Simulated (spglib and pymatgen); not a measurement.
Space group I4/mmm (No. 139); a = b = 3.892 Å, c = 20.004 Å, α = β = γ = 90.00°

```json
[
 {"atom": "Sr", "site": "4e", "symmetry": "4mm", "x": "0.0000", "y": "0.0000", "z": "0.3199"},
 {"atom": "Sr", "site": "2b", "symmetry": "4/mmm", "x": "0.0000", "y": "0.0000", "z": "0.5000"},
 {"atom": "Fe", "site": "4e", "symmetry": "4mm", "x": "0.0000", "y": "0.0000", "z": "0.1012"},
 {"atom": "O", "site": "4e", "symmetry": "4mm", "x": "0.0000", "y": "0.0000", "z": "0.1960"},
 {"atom": "O", "site": "8g", "symmetry": "2mm.", "x": "0.0000", "y": "0.5000", "z": "0.0850"}
]
```

### Question
Describe the stacking of atomic layers parallel to (110) and the surface mesh of an ideal cut.

### Answer
Surface mesh 5.504 Å × 10.374 Å, angle 105.4°, area 55.05 Å². The stacking repeats (up to a lateral shift) every 2.752 Å. Layers (atoms within 0.1 Å grouped), per mesh:

```json
[
 {"layer": "1", "height (Å)": "0.00", "atoms": "O4", "formal charge": "-8", "gap to next (Å)": "1.38"},
 {"layer": "2", "height (Å)": "1.38", "atoms": "Fe2 O2 Sr3", "formal charge": "+8", "gap to next (Å)": "1.38"}
]
```

With formal charges Sr +2, Fe +3, O -2: every repeat unit of whole layers carries a dipole, Tasker type III (polar); the ideal cut needs charge compensation.

Structure: Materials Project mp-18924, relaxed with DFT. Analysis: spglib and pymatgen, 0.01 Å.
